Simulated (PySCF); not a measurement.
Gas-phase reaction: 3 I₂ + 2 BBr₃ ⇌ 2 BI₃ + 3 Br₂

Computed with PySCF (xtb for GFN2) and rigid-rotor harmonic-oscillator thermochemistry at 1 bar. † marks an energy on the PBE0/def2-TZVP geometry and frequencies; other levels use their own. MP2 and CCSD(T) freeze the core. All species are closed-shell singlets. I: scalar-relativistic def2 core potential, no spin-orbit coupling. Br: all electrons, no relativistic terms. MP2 isn't extrapolated to the basis-set limit. CCSD(T) isn't extrapolated to the basis-set limit.

```
level                ΔH°(298 K), kJ
-------------------  --------------
CCSD(T)/def2-TZVPP†             337
GFN2-xTB                        201
MP2/def2-SVP†                   379
MP2/def2-TZVPP†          (withheld)
PBE/def2-SVP                    350
PBE/def2-TZVP†           (withheld)
PBE0/def2-QZVP†          (withheld)
ωB97X-V/def2-TZVP†       (withheld)
```

Fill in the missing entries.


- MP2/def2-TZVPP†, ΔH°(298 K), kJ: 333
- PBE/def2-TZVP†, ΔH°(298 K), kJ: 336
- PBE0/def2-QZVP†, ΔH°(298 K), kJ: 353
- ωB97X-V/def2-TZVP†, ΔH°(298 K), kJ: 361
